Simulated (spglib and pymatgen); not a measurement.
Tb₃AlN: cubic, a = 4.7829 Å, b = 4.7829 Å, c = 4.7829 Å, α = 90.00°, β = 90.00°, γ = 90.00°.

**Question.** Give the spacings of the planes (3 -1 -2) and (2 -1 -1) and the angle between them.

**Answer.** d(3 -1 -2) = 1.278 Å, d(2 -1 -1) = 1.953 Å, angle between normals 10.9°; both lie in the zone [-1 -1 -1].

**Question.** Give the spacings of the planes (110) and (231) and the angle between them.

**Answer.** d(110) = 3.382 Å, d(231) = 1.278 Å, angle between normals 19.1°; both lie in the zone [1 -1 1].

**Question.** Compute d for (3 -1 3) and (0 -2 3) and their interplanar angle.

**Answer.** d(3 -1 3) = 1.097 Å, d(0 -2 3) = 1.327 Å, angle between normals 45.6°; both lie in the zone [1 -3 -2].

Coordinates from mp-1018638 of the Materials Project (computed, not measured). Worked out with spglib and pymatgen to 0.01 Å.
